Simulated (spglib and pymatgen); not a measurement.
Space group P4/nmm, origin choice 1 (No. 129); a = b = 4.1660 Å, c = 9.5500 Å, α = β = γ = 90.00°

```
atom  site  symmetry       x       y       z
----  ----  --------  ------  ------  ------
Ce      2c       4mm  0.0000  0.5000  0.2423
P       2a      -4m2  0.0000  0.0000  0.0000
P       2c       4mm  0.5000  0.0000  0.3601
Ir      2b      -4m2  0.5000  0.5000  0.5000
Ir      2c       4mm  0.5000  0.0000  0.1131
```

Question: Decompose the zone-centre vibrations into irreducible representations and say which are IR or Raman active.

Answer: Point group 4/mmm, 10 atoms in the primitive cell, 30 modes. Γ = 3A1g + 2B1g + 5Eg + 5A2u + 5Eu. Acoustic: A2u + Eu. IR active: 4A2u + 4Eu. Raman active: 3A1g + 2B1g + 5Eg. Silent: none. (Labels as in phonopy's character tables, standard setting.)

Question: Which tensor components does the point group allow?

Answer: 
| Item | Value |
|---|---|
| Point group | 4/mmm |
| Centre of inversion | yes |
| Chiral (Sohncke) group | no |
| Spontaneous polarisation | forbidden |
| Dielectric tensor | 2 independent; non-zero ε11, ε22, ε33 |
| Piezoelectric tensor | all zero |
| Elastic tensor | 6 independent; non-zero C11, C12, C13, C22, C23, C33, C44, C55, C66 |

(Cartesian frame: a along x, b in the xy plane; Voigt indices.)

The structure is the DFT-relaxed one (GGA, GGA+U or r2SCAN) of Materials Project entry mp-1079211. (spglib and pymatgen; tolerance 0.01 Å.)
